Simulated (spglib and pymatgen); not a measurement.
Space group C2/m (No. 12); a = 9.3913 Å, b = 3.4249 Å, c = 7.8569 Å, α = 90.00°, β = 119.47°, γ = 90.00°

```csv
atom,site,symmetry,x,y,z
Nb,4i,m,0.1573,0.0000,0.1967
As,4i,m,0.1406,0.0000,0.5287
As,4i,m,0.4051,0.0000,0.1053
```

Problem. Compute the powder pattern for Cu Kα radiation (λ = 1.54184 Å).

Solution. Simulated powder pattern, Cu Kα, λ = 1.54184 Å (kinematic, ideal powder, no thermal factors, no anomalous dispersion; the 30 strongest lines at most, above 1 %, up to 2θ = 90°):

```json
[
 {"2θ (°)": "19.04", "d (Å)": "4.661", "I/Imax (%)": "18", "hkl": "(-2 0 1)"},
 {"2θ (°)": "28.25", "d (Å)": "3.159", "I/Imax (%)": "7.4", "hkl": "(110)"},
 {"2θ (°)": "33.43", "d (Å)": "2.680", "I/Imax (%)": "100", "hkl": "(111)"},
 {"2θ (°)": "34.34", "d (Å)": "2.612", "I/Imax (%)": "22", "hkl": "(-2 0 3)"},
 {"2θ (°)": "34.81", "d (Å)": "2.578", "I/Imax (%)": "31", "hkl": "(-1 1 2)"},
 {"2θ (°)": "38.63", "d (Å)": "2.331", "I/Imax (%)": "20", "hkl": "(-4 0 2)"},
 {"2θ (°)": "39.11", "d (Å)": "2.303", "I/Imax (%)": "24", "hkl": "(-3 1 1)"},
 {"2θ (°)": "39.31", "d (Å)": "2.292", "I/Imax (%)": "8.3", "hkl": "(-4 0 1)"},
 {"2θ (°)": "39.53", "d (Å)": "2.280", "I/Imax (%)": "33", "hkl": "(003)"},
 {"2θ (°)": "40.31", "d (Å)": "2.237", "I/Imax (%)": "24", "hkl": "(-3 1 2)"},
 {"2θ (°)": "42.39", "d (Å)": "2.133", "I/Imax (%)": "36", "hkl": "(310)"},
 {"2θ (°)": "42.45", "d (Å)": "2.129", "I/Imax (%)": "18", "hkl": "(-4 0 3)"},
 {"2θ (°)": "42.49", "d (Å)": "2.128", "I/Imax (%)": "26", "hkl": "(112)"},
 {"2θ (°)": "44.32", "d (Å)": "2.044", "I/Imax (%)": "28", "hkl": "(400)"},
 {"2θ (°)": "44.36", "d (Å)": "2.042", "I/Imax (%)": "13", "hkl": "(-1 1 3)"},
 {"2θ (°)": "45.72", "d (Å)": "1.985", "I/Imax (%)": "41", "hkl": "(-3 1 3)"},
 {"2θ (°)": "46.39", "d (Å)": "1.957", "I/Imax (%)": "8.6", "hkl": "(-2 0 4)"},
 {"2θ (°)": "53.51", "d (Å)": "1.712", "I/Imax (%)": "27", "hkl": "(020)"},
 {"2θ (°)": "54.92", "d (Å)": "1.672", "I/Imax (%)": "14", "hkl": "(203)"},
 {"2θ (°)": "65.14", "d (Å)": "1.432", "I/Imax (%)": "6.7", "hkl": "(-2 2 3)"},
 {"2θ (°)": "67.92", "d (Å)": "1.380", "I/Imax (%)": "7.5", "hkl": "(-4 2 2)"},
 {"2θ (°)": "68.53", "d (Å)": "1.369", "I/Imax (%)": "13", "hkl": "(023)"},
 {"2θ (°)": "70.58", "d (Å)": "1.334", "I/Imax (%)": "7.5", "hkl": "(-4 2 3)"},
 {"2θ (°)": "71.09", "d (Å)": "1.326", "I/Imax (%)": "8.8", "hkl": "(511)"},
 {"2θ (°)": "71.93", "d (Å)": "1.313", "I/Imax (%)": "13", "hkl": "(420)"},
 {"2θ (°)": "76.24", "d (Å)": "1.249", "I/Imax (%)": "16", "hkl": "(-7 1 3)"},
 {"2θ (°)": "80.25", "d (Å)": "1.196", "I/Imax (%)": "8.9", "hkl": "(223)"},
 {"2θ (°)": "80.39", "d (Å)": "1.195", "I/Imax (%)": "12", "hkl": "(-5 1 6)"},
 {"2θ (°)": "84.73", "d (Å)": "1.144", "I/Imax (%)": "7.5", "hkl": "(-1 1 6)"},
 {"2θ (°)": "88.43", "d (Å)": "1.105", "I/Imax (%)": "7.8", "hkl": "(710)"}
]
```

Structure: Materials Project mp-7598, relaxed with DFT. Analysis: spglib and pymatgen, 0.01 Å.
